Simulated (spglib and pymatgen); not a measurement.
# AgMo₆Cl₁₃: one structure

This cell was written in a non-standard basis with a shifted origin.

```xyz
40
Lattice="11.9391 2.9257 -13.2917 -6.6055 5.4158 13.2917 3.5822 -8.3415 0.0000" Properties=species:S:1:pos:R:3 pbc="T T T"
Ag     4.5351    -7.3378    -0.4575
Ag     0.8200    -4.7986     5.5450
Cl     7.5685     2.2272    -0.9679
Cl     4.5974    -3.1921    -0.1159
Cl     1.5995    -1.3527     0.5580
Cl    -3.7274     3.4294     7.9216
Cl     4.2533     3.2590    -1.2218
Cl     1.6482     2.2503     1.7237
Cl     8.3436    -1.6497    -4.7587
Cl     4.1003     4.8004     1.5642
Cl     5.7578    -3.7437    -3.6847
Cl    12.0639    -3.1194    -9.9278
Cl    -0.4619     2.3195     6.0554
Cl     4.7197     0.2637     0.5022
Cl     0.1734    -2.4421     4.5295
Cl     7.3943    -1.4414    -1.3241
Cl    10.7833     2.8157   -11.1334
Cl     7.9543     2.8746    -4.5194
Cl     2.9288    -3.6848     2.9292
Cl     3.0062    -0.2537     3.5234
Cl     5.3685     0.7806    -3.4455
Cl     0.2314    -0.8279     7.3939
Cl     6.8752     5.3746    -2.3064
Cl    -1.1052    -1.8084    10.4576
Cl     9.1147     2.3231    -8.0883
Cl    -0.2877     5.9881     6.4117
Cl     9.4588    -4.1281    -6.9824
Cl     2.3868     4.2830     4.5854
Mo     8.0828    -3.3054    -2.9284
Mo     7.5424    -3.9162    -5.4060
Mo    10.0050    -3.5017    -4.6630
Mo     6.2326    -1.6517     0.9501
Mo     3.7361    -1.6911     1.6785
Mo     5.3973    -0.0900     2.8707
Mo     0.8740     6.1984     4.1374
Mo     9.9760     0.8220    -9.8826
Mo     5.6293     2.4364    -5.2757
Mo     7.2892    -5.7089    -3.5412
Mo     6.1696     3.0471    -2.7982
Mo     1.7093     4.6367     2.2168
```

What is the symmetry of this crystal? Give space group, standard cell and sites.

Triclinic, point group -1, Pearson symbol aP40; the primitive cell holds 40 atoms. Sites, in one of the equivalent choices of origin:

Space group P-1 (No. 2); a = 8.916 Å, b = 9.078 Å, c = 13.942 Å, α = 96.16°, β = 102.52°, γ = 113.24°

| atom | site | symmetry | x | y | z |
|---|---|---|---|---|---|
| Ag | 2i | 1 | 0.0388 | 0.2686 | 0.7742 |
| Mo | 2i | 1 | 0.3148 | 0.3825 | 0.5422 |
| Mo | 2i | 1 | 0.3622 | 0.5482 | 0.4019 |
| Mo | 2i | 1 | 0.2983 | 0.0019 | 0.9349 |
| Mo | 2i | 1 | 0.6048 | 0.2253 | 0.0246 |
| Mo | 2i | 1 | 0.4583 | 0.3132 | 0.4117 |
| Mo | 2i | 1 | 0.4461 | 0.0126 | 0.1199 |
| Cl | 2i | 1 | 0.0667 | 0.2195 | 0.5954 |
| Cl | 2i | 1 | 0.2325 | 0.6143 | 0.5314 |
| Cl | 2i | 1 | 0.7444 | 0.5244 | 0.0617 |
| Cl | 2i | 1 | 0.1569 | 0.7959 | 0.0290 |
| Cl | 2i | 1 | 0.4154 | 0.1630 | 0.5494 |
| Cl | 2i | 1 | 0.5100 | 0.4812 | 0.2833 |
| Cl | 2i | 1 | 0.3523 | 0.2229 | 0.0737 |
| Cl | 2i | 1 | 0.5397 | 0.7948 | 0.1536 |
| Cl | 2i | 1 | 0.3878 | 0.0474 | 0.2910 |
| Cl | 2i | 1 | 0.7422 | 0.2254 | 0.2001 |
| Cl | 2i | 1 | 0.0345 | 0.0129 | 0.8506 |
| Cl | 2i | 1 | 0.1532 | 0.2562 | 0.3649 |
| Cl | 2i | 1 | 0.1787 | 0.5982 | 0.2642 |

Structure: Materials Project mp-1214988, relaxed with DFT. Worked out with spglib and pymatgen to 0.01 Å.
